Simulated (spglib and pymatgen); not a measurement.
**Er₃(In₂Co)₂ structure problem**

This cell was written in a non-standard basis with a shifted origin.

```xyz
9
Lattice="-3.7662 3.1686 7.0506 7.0090 2.8971 -1.8906 -1.4548 3.2483 -0.4157" Properties=species:S:1:pos:R:3 pbc="T T T"
Co     0.4660     2.3794     0.2963
Co     0.5340     4.9161     4.4357
Er     1.2307     4.8388     1.3932
Er    -2.2106     3.8151     5.4372
Er     4.8933     6.1742    -0.9896
In     2.9902     3.3553    -0.9118
In     4.3682     4.2843     1.5246
In     1.5965     7.2788     3.7355
In     0.0542     2.5697     3.2249
```

Problem. Find the space group, the conventional cell and the occupied Wyckoff positions.

Solution. Hexagonal, point group -6, Pearson symbol hP9; the primitive cell holds 9 atoms. Sites, in one of the equivalent choices of origin:

Space group P-6 (No. 174); a = 7.816 Å, b = 7.816 Å, c = 3.583 Å, α = 90.00°, β = 90.00°, γ = 120.00°

```
atom  site  symmetry       x       y       z
----  ----  --------  ------  ------  ------
Er      3k       m..  0.2495  0.2952  0.5000
In      3j       m..  0.4118  0.0770  0.0000
In      1c      -6..  0.3333  0.6667  0.0000
Co      1f      -6..  0.6667  0.3333  0.5000
Co      1a      -6..  0.0000  0.0000  0.0000
```

Coordinates from mp-1205952 of the Materials Project (computed, not measured). (spglib and pymatgen; tolerance 0.01 Å.)
